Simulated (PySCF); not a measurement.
Gas-phase reaction: i-Si₄H₁₀ + 2 C₂H₆ → 2 CH₃SiH₃ + 2 CH₃SiH₂

Method: PySCF energies plus ideal-gas RRHO corrections (1 bar). † marks an energy on the PBE0/def2-TZVP geometry and frequencies; other levels use their own. CCSD(T) freezes the core. 6-31G* has spherical d functions here. Open shells (unrestricted): CH₃SiH₂ (multiplicity 2); the rest are closed-shell singlets. B3LYP is the form with VWN-RPA correlation. CH₃SiH₂: computed as isolated molecules; such fragments, hydroxides, amides, oligomers or adducts are transient or little studied in the gas. CCSD(T) isn't extrapolated to the basis-set limit. The harmonic model lacks anharmonicity and excited electronic states, which grow with temperature; levels with a mode under 35 cm⁻¹ are left out. Internal rotation in i-Si₄H₁₀, C₂H₆, CH₃SiH₃, CH₃SiH₂ is treated as a harmonic vibration of one conformer, which makes the entropy rough.

ΔH° and ΔS° at 298 K: B3LYP/6-31G* 257 kJ, 182 J/K; B3LYP/def2-TZVP† 228 kJ, 182 J/K; CCSD(T)/def2-SVP† 264 kJ, 182 J/K; HF/6-31G* 181 kJ, 184 J/K; PBE/def2-SVP 272 kJ, 184 J/K; PBE0/def2-TZVP 252 kJ, 182 J/K.

With the heat capacities included, give log10 K (1 bar) at 600, 800, 1000, 1400, 2500 K from B3LYP/6-31G*, B3LYP/def2-TZVP†, CCSD(T)/def2-SVP†, HF/6-31G*, PBE/def2-SVP, PBE0/def2-TZVP.


| T (K) | B3LYP/6-31G* | B3LYP/def2-TZVP† | CCSD(T)/def2-SVP† | HF/6-31G* | PBE/def2-SVP | PBE0/def2-TZVP |
|---|---|---|---|---|---|---|
| 600 | -12.8 | -10.3 | -13.5 | -6.2 | -14.1 | -12.4 |
| 800 | -7.3 | -5.4 | -7.8 | -2.2 | -8.2 | -6.9 |
| 1000 | -3.9 | -2.4 | -4.3 | 0.1 | -4.7 | -3.7 |
| 1400 | -0.2 | 0.9 | -0.5 | 2.7 | -0.7 | 0.0 |
| 2500 | 3.8 | 4.4 | 3.7 | 5.5 | 3.5 | 3.9 |
